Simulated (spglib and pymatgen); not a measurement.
**Y₄Ga₁₂Pt: one structure**

This cell was written in a non-standard basis with a shifted origin.

```
CELL_PARAMETERS angstrom
     -8.57423     8.57423     0.00000
      4.28712     4.28712   -12.86134
     -4.28712     4.28712    -4.28712
ATOMIC_POSITIONS crystal
  Ga 0.33301 0.53785 0.43355
  Ga 0.78504 0.03785 0.02949
  Ga 0.83301 0.53785 0.43355
  Ga 0.48707 0.73988 0.32746
  Ga 0.67895 0.33582 0.53964
  Ga 0.83301 0.28785 0.68355
  Ga 0.38098 0.33582 0.53964
  Ga 0.33301 0.78785 0.18355
  Ga 0.08301 0.78785 0.18355
  Ga 0.78504 0.73988 0.32746
  Ga 0.08301 0.28785 0.68355
  Ga 0.38098 0.03785 0.83761
  Pt 0.08301 0.03785 0.43355
  Y  0.58301 0.53785 0.43355
  Y  0.08301 0.53785 0.43355
  Y  0.08301 0.03785 0.93355
  Y  0.58301 0.03785 0.93355
```

Task: What is the symmetry of this crystal? Give space group, standard cell and sites.

Result: Cubic, point group m-3m, Pearson symbol cI34; the primitive cell holds 17 atoms. Sites, in one of the equivalent choices of origin:

Space group Im-3m (No. 229); a = b = c = 8.5742 Å, α = β = γ = 90.00°

```json
[
 {"atom": "Y", "site": "8c", "symmetry": ".-3m", "x": "0.2500", "y": "0.2500", "z": "0.2500"},
 {"atom": "Ga", "site": "12e", "symmetry": "4m.m", "x": "0.0000", "y": "0.0000", "z": "0.2980"},
 {"atom": "Ga", "site": "12d", "symmetry": "-4m.2", "x": "0.0000", "y": "0.2500", "z": "0.5000"},
 {"atom": "Pt", "site": "2a", "symmetry": "m-3m", "x": "0.0000", "y": "0.0000", "z": "0.0000"}
]
```

The structure is the DFT-relaxed one (GGA, GGA+U or r2SCAN) of Materials Project entry mp-510548. (spglib and pymatgen; tolerance 0.01 Å.)
